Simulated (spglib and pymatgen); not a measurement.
Film: NdB2Ir3, P6/mmm (No. 191), a = b = 5.6557 Å, c = 2.9674 Å, α = β = 90.00°, γ = 120.00°.

Substrate: Cu, Fm-3m (No. 225), a = b = c = 3.5774 Å, α = β = γ = 90.00°; face (001).

**Question.** Find a small coincidence cell for low-index faces of NdB2Ir3 on Cu (001), and its misfit.

**Answer.** Several could match; the one computed here: lattice matching after Zur and McGill, cells up to 250 Å², about 3 % in length and 1 % in angle, strain as put on the film; geometry alone, chemistry at the interface ignored.

```csv
film face,film meshes,substrate meshes,area (Å²),side 1 (Å),side 2 (Å),angle (°),strain 1 (%),strain 2 (%)
(001),8,35,224.0,5.66,39.59,90.0,+0.0,+1.0
(100),12,32,204.8,9.12,22.63,82.9,+2.5,-0.8
(110),5,23,147.2,10.43,14.75,73.1,+1.9,-0.6
(101),2,10,64.0,5.66,11.31,90.0,+0.0,-1.2
```

Cu: The structure is the DFT-relaxed one (GGA, GGA+U or r2SCAN) of Materials Project entry mp-30.

The structure is the DFT-relaxed one (GGA, GGA+U or r2SCAN) of Materials Project entry mp-1025068. (spglib and pymatgen; tolerance 0.01 Å.)
